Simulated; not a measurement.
Checking a run of the unnamed code on CsCuI₃ (P1, 10 atoms in the cell). The aim is a self-consistent single point with DFT, PBE, plane waves, default PAW files.

Cell that was meant: a = 7.8784 Å, b = 7.8784 Å, c = 6.7309 Å, α = 90.00°, β = 90.00°, γ = 120.00°.

Part of the input:

Input for the unnamed code:
```yaml
    - { symbol: I, position: [0.858278, 0.716173, 0.739406] }
    - { symbol: I, position: [0.298677, 0.148591, 0.756132] }
    - { symbol: I, position: [0.855966, 0.145021, 0.754464] }
basis:
  ecutwfc: 30
kpoints:
  mp_grid: { grid: [2, 2, 2], shift: [0.5, 0.5, 0.5] }
hamiltonian:
```

Output, abridged:

```
   [... lines left out ...]
Symmetry: 1 space group operations
Space group: P1 (ITA 1), of the structure as read, at distance tolerance 7.1e-5 Å
k-points: 4 of 8 (time reversal used)
Initial density: superposition of atomic densities (neutral atoms: chi_scale 0, normalization atom), corrected by the library's trained network
Initial wavefunctions: pseudopotential atomic-orbital guess
Eigensolver: davidson
Functional: x = pbe(κ = 0.804, μ = 0.2195149727645171), c = pbe(β = 0.06672455060314922)
SCF iter   1: F=—  HF=-64380.540712 eV  |F-HF|=—  |Δ(HF+E_count)|=         —  Δρ=1.62e0  dr2=1.21e4  ethr=1.77e-3  ⟨swp⟩=1.0  Hψ=550  notcnv=0
all-band conjugate gradients solve this SCF's bands
preconditioner: auto → LDOS
SCF iter   2: F=—  HF=-55727.038496 eV  |F-HF|=—  |Δ(HF+E_count)|=    8.65e3  Δρ=2.50e-1  dr2=1.10e3  ethr=1.77e-3  ⟨swp⟩=9.5  Hψ=2185  notcnv=0
   [... lines left out ...]
SCF iter  10: F=—  HF=-54904.758747 eV  |F-HF|=—  |Δ(HF+E_count)|=   1.05e-5  Δρ=4.38e-5  dr2=1.50e-5  ethr=3.02e-8  ⟨swp⟩=2.0  Hψ=387  notcnv=0  defer=10
SCF iter  11: F=—  HF=-54904.758743 eV  |F-HF|=—  |Δ(HF+E_count)|=   4.10e-6  Δρ=1.52e-5  dr2=1.53e-6  ethr=9.47e-9  ⟨swp⟩=2.8  Hψ=519  notcnv=0  defer=10
SCF iter  12: F=-54904.758743 eV  HF=-54904.758743 eV  |F-HF|=2.38e-8  |Δ(HF+E_count)|=   4.19e-7  Δρ=2.38e-6  dr2=4.00e-8  ethr=6.33e-11  ⟨swp⟩=23.5  Hψ=2307  notcnv=0
SCF 1 converged in 12 iterations: F = -54904.758743 eV  dr2 = 4.00e-8
Free energy (F): -54904.758743 eV
Internal energy: -54904.502510 eV  (E = F + TS)
E sigma→0 (E₀):  -54904.630626 eV
Entropy (-TS):   -0.256233 eV (-25.623 meV/atom)
Fermi energy:    36.498486 eV
--- Forces (eV/Å), atoms counted from 1 ---
  atom   1  Cs     0.13017880     0.13587290    -0.09269986
  atom   2  Cs     1.12836524    -2.29261849    -0.05725033
  atom   3  Cu   -11.30707493    30.14771392   133.36863483
  atom   4  Cu    30.48501235    76.24417537  -136.58969821
  atom   5  I      8.43826845   413.40794249   -22.00000439
  atom   6  I   -424.95516055  -223.07383957   -14.38994543
  atom   7  I    438.71826543  -240.32080349    30.54773671
   [... lines left out ...]
--- Stress (GPa, compression-positive) ---
    -2022.192977     -30.939432      13.532442
      -30.939432   -2037.915459     -24.157065
       13.532442     -24.157065   -1216.033471
  P = ⅓ Tr σ = -1758.7140 GPa (-17587.140 kbar)
  The stress holds no Pulay correction (an occupied level lies too near the plane-wave cutoff): it is that at fixed plane waves, as pw.x and ABINIT print it
```

### Question
Is anything amiss in this input, and did it matter?

### Answer
The run is not sound. The fault is this: a cutoff meant in Ry typed as a bare number, read as eV. A bare number is read in the key's own unit, and eV, Ry (13.6 eV) and Ha (27.2 eV) lie far apart, so the setting ends up far from the one that was meant. To fix it, convert the value to the unit that the key expects. The run converged in 12 iterations without an error; against the sound input the free energy rises by 1480 eV/atom, the pressure goes from 6.05 to -1759 GPa and the largest force goes from 2.973 to 625.1 eV/Å.

The sound input it was made from differs as follows (other fixes are possible):
```diff
-basis:
-  ecutwfc: 30
```

With that input, the run converged in 11 iterations: free energy E − TS (on the zero of these files) -69674.3377 eV; pressure 6.05 GPa; largest force (vector length) 2.973 eV/Å (DFT, PBE, plane waves, default PAW files).

On the sound input: the starting cell was generated: these elements placed on a structure prototype, without a prior relaxation; it need not be a known phase or ordering of this composition. Its atoms were displaced at random. Spin-orbit coupling is off. Spin polarisation is off. With a pressure of about 6 GPa the cell is away from its equilibrium volume at this level. Forces in this geometry exceed 1 eV/Å. The unnamed code's pressure includes its estimate of the finite-basis (Pulay) stress. A gap is left out here, as mesh or smearing make it unsure.
